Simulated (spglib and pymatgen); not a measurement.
```
CELL_PARAMETERS angstrom
      5.84600     0.00000     0.00000
      0.00000     5.85390     0.00000
     -5.80668     0.00000     8.26027
ATOMIC_POSITIONS crystal
  Sr 0.74283 0.96839 0.74862
  Sr 0.25717 0.03161 0.25138
  Sr 0.25717 0.46839 0.75138
  Sr 0.74283 0.53161 0.24862
  Dy 0.00000 0.00000 0.50000
  Dy 0.00000 0.50000 0.00000
  Ru 0.50000 0.50000 0.50000
  Ru 0.50000 0.00000 0.00000
  O  0.72975 0.29928 0.46103
  O  0.27025 0.70072 0.53897
  O  0.27025 0.79928 0.03897
  O  0.72975 0.20072 0.96103
  O  0.65776 0.77238 0.46065
  O  0.34224 0.22762 0.53935
  O  0.34224 0.27238 0.03935
  O  0.65776 0.72762 0.96065
  O  0.80868 0.51783 0.73428
  O  0.19132 0.48217 0.26572
  O  0.19132 0.01783 0.76572
  O  0.80868 0.98217 0.23428
```

Q: Convert this structure to an XYZ file.

A: 
```xyz
20
Lattice="5.8460 0.0000 0.0000 0.0000 5.8539 0.0000 -5.8067 0.0000 8.2603" Properties=species:S:1:pos:R:3 pbc="T T T"
Sr    -0.0044     5.6689     6.1838
Sr     0.0437     0.1850     2.0765
Sr    -2.8596     2.7419     6.2066
Sr     2.8989     3.1120     2.0537
Dy    -2.9033     0.0000     4.1301
Dy     0.0000     2.9270     0.0000
Ru     0.0197     2.9270     4.1301
Ru     2.9230     0.0000     0.0000
O      1.5891     1.7520     3.8082
O     -1.5497     4.1019     4.4520
O      1.3536     4.6789     0.3219
O     -1.3143     1.1750     7.9384
O      1.1704     4.5214     3.8051
O     -1.1311     1.3325     4.4552
O      1.7722     1.5945     0.3250
O     -1.7329     4.2594     7.9352
O      0.4638     3.0313     6.0653
O     -0.4245     2.8226     2.1949
O     -3.3278     0.1044     6.3251
O      3.3672     5.7495     1.9352
```

Structure: Materials Project mp-1188108, relaxed with DFT. By spglib and pymatgen, symprec 0.01 Å.
